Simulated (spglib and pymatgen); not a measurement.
```cif
data_La3Pt3Sn3
_chemical_formula_sum 'La3 Sn3 Pt3'
_space_group_name_H-M_alt 'P-62m'
_space_group_IT_number 189
_space_group_name_Hall 'P -6 -2'
_cell_length_a 7.68742
_cell_length_b 7.68742
_cell_length_c 4.20614
_cell_angle_alpha 90.000
_cell_angle_beta 90.000
_cell_angle_gamma 120.000
loop_
_atom_site_label
_atom_site_type_symbol
_atom_site_symmetry_multiplicity
_atom_site_Wyckoff_symbol
_atom_site_fract_x
_atom_site_fract_y
_atom_site_fract_z
_atom_site_occupancy
La1 La 3 f 0.00000 0.58580 0.00000 1
Sn1 Sn 3 g 0.75173 0.75173 0.50000 1
Pt1 Pt 2 d 0.33333 0.66667 0.50000 1
Pt2 Pt 1 a 0.00000 0.00000 0.00000 1
```

Question: Do the factor-group analysis of the Γ-point phonons.

Answer: Point group -6m2, 9 atoms in the primitive cell, 27 modes. Γ = 2A1' + 2A2' + 7E' + A1'' + 4A2'' + 2E''. Acoustic: E' + A2''. IR active: 6E' + 3A2''. Raman active: 2A1' + 6E' + 2E''. Silent: 2A2' + A1''. (Labels as in phonopy's character tables, standard setting.)

Structure: Materials Project mp-13250, relaxed with DFT. Worked out with spglib and pymatgen to 0.01 Å.
